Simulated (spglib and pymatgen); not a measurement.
## Ba₃HoIrRuO₉ in P6₃mc

```cif
data_Ba6Ho2Ir2O18Ru2
_chemical_formula_sum 'Ba6 Ho2 Ru2 Ir2 O18'
_space_group_name_H-M_alt 'P63mc'
_space_group_IT_number 186
_space_group_name_Hall 'P 6c -2c'
_cell_length_a 5.94502
_cell_length_b 5.94502
_cell_length_c 14.66924
_cell_angle_alpha 90.000
_cell_angle_beta 90.000
_cell_angle_gamma 120.000
loop_
_atom_site_label
_atom_site_type_symbol
_atom_site_symmetry_multiplicity
_atom_site_Wyckoff_symbol
_atom_site_fract_x
_atom_site_fract_y
_atom_site_fract_z
_atom_site_occupancy
Ba1 Ba 2 a 0.00000 0.00000 0.25010 1
Ba2 Ba 2 b 0.66667 0.33333 0.40720 1
Ba3 Ba 2 b 0.66667 0.33333 0.09460 1
Ho1 Ho 2 a 0.00000 0.00000 0.00120 1
Ru1 Ru 2 b 0.33333 0.66667 0.33690 1
Ir1 Ir 2 b 0.33333 0.66667 0.16450 1
O1 O 6 c 0.17570 0.35140 0.41180 1
O2 O 6 c 0.17545 0.35090 0.08590 1
O3 O 6 c 0.02030 0.51015 0.25080 1
```

Task: Do the factor-group analysis of the Γ-point phonons.

Result: Point group 6mm, 30 atoms in the primitive cell, 90 modes. Γ = 12A1 + 3A2 + 12B1 + 3B2 + 15E1 + 15E2. Acoustic: A1 + E1. IR active: 11A1 + 14E1. Raman active: 11A1 + 14E1 + 15E2. Silent: 3A2 + 12B1 + 3B2. (Labels as in phonopy's character tables, standard setting.)

Coordinates from mp-1228398 of the Materials Project (computed, not measured). Worked out with spglib and pymatgen to 0.01 Å.
